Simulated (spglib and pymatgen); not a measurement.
TiPO4 in Cmcm

Space group Cmcm (No. 63); a = 5.283 Å, b = 8.045 Å, c = 6.591 Å, α = β = γ = 90.00°

| atom | site | symmetry | x | y | z |
|---|---|---|---|---|---|
| Ti | 4a | 2/m.. | 0.0000 | 0.0000 | 0.0000 |
| P | 4c | m2m | 0.0000 | 0.3458 | 0.2500 |
| O | 8f | m.. | 0.0000 | 0.2382 | 0.0580 |
| O | 8g | ..m | 0.2446 | 0.4568 | 0.2500 |

**Question.** Generate every atomic position in the conventional cell.

**Answer.** 24 atoms, in fractional coordinates:

| atom | x | y | z |
|---|---|---|---|
| Ti | 0.0000 | 0.0000 | 0.0000 |
| Ti | 0.0000 | 0.0000 | 0.5000 |
| Ti | 0.5000 | 0.5000 | 0.0000 |
| Ti | 0.5000 | 0.5000 | 0.5000 |
| P | 0.0000 | 0.3458 | 0.2500 |
| P | 0.0000 | 0.6542 | 0.7500 |
| P | 0.5000 | 0.1542 | 0.7500 |
| P | 0.5000 | 0.8458 | 0.2500 |
| O | 0.0000 | 0.2382 | 0.0580 |
| O | 0.0000 | 0.2382 | 0.4420 |
| O | 0.0000 | 0.7618 | 0.5580 |
| O | 0.0000 | 0.7618 | 0.9420 |
| O | 0.5000 | 0.2618 | 0.5580 |
| O | 0.5000 | 0.2618 | 0.9420 |
| O | 0.5000 | 0.7382 | 0.0580 |
| O | 0.5000 | 0.7382 | 0.4420 |
| O | 0.2446 | 0.4568 | 0.2500 |
| O | 0.2446 | 0.5432 | 0.7500 |
| O | 0.2554 | 0.0432 | 0.7500 |
| O | 0.2554 | 0.9568 | 0.2500 |
| O | 0.7446 | 0.0432 | 0.7500 |
| O | 0.7446 | 0.9568 | 0.2500 |
| O | 0.7554 | 0.4568 | 0.2500 |
| O | 0.7554 | 0.5432 | 0.7500 |

Coordinates from mp-5839 of the Materials Project (computed, not measured). Worked out with spglib and pymatgen to 0.01 Å.
